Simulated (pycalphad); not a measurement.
**Phase fractions of Mg-0.38Cu-1.19Al (at.%)**

Computed with pycalphad from the COST 507 light-alloy database (1999), at 1 atm. These are 1990s assessments: newer ones move some temperatures and phases. Phase fractions are per mole of atoms. Diffusion is slow at the low end, where real alloys seldom reach equilibrium.

```csv
T (K),liquid,hcp,LAVES_C15,LAVES_C36,QPHASE
925,1.000,-,-,-,-
900,0.308,0.692,-,-,-
875,0.105,0.895,-,-,-
850,0.060,0.940,-,-,-
825,0.042,0.958,-,-,-
800,-,0.991,0.009,-,-
775,-,0.991,0.009,-,-
750,-,0.991,0.009,-,-
725,-,0.990,0.010,-,-
700,-,0.990,0.010,-,-
675,-,0.990,0.010,-,-
650,-,0.989,-,0.011,-
625,-,0.989,-,0.011,-
600,-,0.988,-,0.012,-
575,-,0.988,-,0.012,-
550,-,0.988,-,0.012,-
525,-,0.988,-,0.012,-
500,-,0.988,-,0.012,-
475,-,0.984,-,0.006,0.010
450,-,?,-,?,?
425,-,0.980,-,-,0.020
400,-,0.980,-,-,0.020
375,-,0.980,-,-,0.020
350,-,0.980,-,-,0.020
```

**Question.** What belongs in the gaps?

**Answer.** 
- 450, hcp: 0.981
- 450, LAVES_C36: 0.002
- 450, QPHASE: 0.017

Database names, with the compositions (at.%) that they take in these runs: LAVES_C15: Cu 38-40 Mg 33 Al 26-28; LAVES_C36: Al 33-36 Cu 31-34 Mg 33; QPHASE: Al 44 Mg 38 Cu 19.
